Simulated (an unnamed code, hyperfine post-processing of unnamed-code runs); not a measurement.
# Reading the 7Li spectrum of LiCrP2HO7

Calculated values: DFT, PBEsol+U, plane-wave PAW, default files (PAW set soft_2), collinear spin, scalar-relativistic (unnamed code), contact and point-dipole shifts scaled to 298 K with Θ = 0 K (a pure Curie law); spin-only moments, above the ordering temperature.

```cif
data_structure
_symmetry_space_group_name_H-M 'P 1'
_symmetry_Int_Tables_number 1
_cell_length_a 6.4395
_cell_length_b 6.5883
_cell_length_c 7.0273
_cell_angle_alpha 91.763
_cell_angle_beta 97.374
_cell_angle_gamma 110.036
_cell_volume 276.88
loop_
_atom_site_label
_atom_site_type_symbol
_atom_site_fract_x
_atom_site_fract_y
_atom_site_fract_z
_atom_site_occupancy
Cr1 Cr 0.10142 0.71488 0.35689 1
Cr2 Cr 0.89858 0.28512 0.64311 1
P3 P 0.78815 0.23187 0.16480 1
P4 P 0.64943 0.83519 0.39301 1
P5 P 0.35057 0.16481 0.60699 1
P6 P 0.21185 0.76813 0.83520 1
O7 O 0.61461 0.34468 0.09442 1
O8 O 0.11708 0.84987 0.99528 1
O9 O 0.63214 0.02604 0.25635 1
O10 O 0.77884 0.71373 0.29542 1
O11 O 0.96827 0.38112 0.31909 1
O12 O 0.40950 0.69446 0.39474 1
O13 O 0.22252 0.04746 0.41152 1
O14 O 0.77748 0.95254 0.58848 1
O15 O 0.59050 0.30554 0.60526 1
O16 O 0.03173 0.61888 0.68091 1
O17 O 0.22116 0.28627 0.70458 1
O18 O 0.36786 0.97396 0.74365 1
O19 O 0.88292 0.15013 0.00472 1
O20 O 0.38539 0.65532 0.90558 1
Li21 Li 0.19643 0.12825 0.14181 1
Li22 Li 0.80357 0.87175 0.85819 1
H23 H 0.65970 0.49342 0.17211 1
H24 H 0.34030 0.50658 0.82789 1
```

7Li MAS at 4.7 T (77.8 MHz), 60 kHz, 298 K; contact and dipolar shift alone, no orbital or quadrupolar part; lines under 1.5 % of the strongest are left out. NMR lines, with heights relative to the strongest:

```csv
position (ppm),intensity
-701.6,14
69.9,100
841.3,11
1612.7,2.9
```

**Question.** Which lines are isotropic ones rather than spinning sidebands, and which Li atoms give them?

Sidebands are spaced by 771 ppm (the spinning rate over the resonance of 77.8 MHz). An isotropic line need not be the tallest: it is the area-weighted centre of its own family of sidebands, and the one that stays put when the rate is changed. Isotropic shifts: 70 ppm for atom 21 and the 1 atom equivalent to it (2 Cr through links of 80° (1), 99° (1) and 114° (1)), reduced anisotropy 986 ppm.

Measured cost of this study's runs, whether or not they are used above (unnamed code, LiCrP2HO7, 24 atoms), all on 4 threads of Arm Neoverse V1, shared host:

| run | level | k-mesh | cutoff | runs | wall time |
| --- | --- | --- | --- | --- | --- |
| relaxation of atoms and fields at the nuclei | PBEsol+U, spin-polarised | 4×3×3 | 420 eV | 1 | 2.1 min |
| SCF and fields at the nuclei | PBEsol+U, spin-polarised | 4×4×4 | 420 eV | 2 | 68 to 78 s each |
| SCF and fields at the nuclei | LDA+U, spin-polarised | 4×4×4 | 420 eV | 1 | 60 s |
| SCF and fields at the nuclei | r2SCAN+U, spin-polarised | 4×4×4 | 500 eV | 1 | 1.9 min |
| SCF and fields at the nuclei (altered settings) | PBEsol+U, spin-polarised | 4×4×4 | 420 eV | 1 | 61 s |

[Logs are printed without paths, hosts, clocks, repeated set-up lines and the standing remarks that a program may print on its own settings, such as how far it seeks lower states.]

[Hosts, paths, dates, database ids (printed as entryN), source tags and the programs' standing remarks are cut or masked in the printed files.]
